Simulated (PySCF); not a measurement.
Gas-phase reaction: Sn2O2 + SnBr4 → SnO2 + 2 SnBr2

Energies from PySCF, thermal terms from the rigid-rotor harmonic-oscillator model, ideal gas at 1 bar. † marks an energy on the PBE0/def2-TZVP geometry and frequencies; other levels use their own. MP2 freezes the core. All species are closed-shell singlets. Sn: scalar-relativistic def2 core potential, no spin-orbit coupling. Br: all electrons, no relativistic terms. Sn2O2, SnO2: computed as isolated molecules; such fragments, hydroxides, amides, oligomers or adducts are transient or little studied in the gas. MP2 isn't extrapolated to the basis-set limit.

MP2/def2-SVP† gives ΔH°(298 K) = 391 kJ.

Question: What do M06-2X/def2-TZVP†, PBE0/def2-TZVP, HF/def2-TZVP† give?

Answer: M06-2X/def2-TZVP†: 405 kJ; PBE0/def2-TZVP: 349 kJ; HF/def2-TZVP†: 418 kJ. For scale, ΔH°(298 K) is 391 kJ at this level, 393 kJ at ωB97M-V/def2-TZVP†, and runs from 44 to 418 kJ over the 17 levels computed.
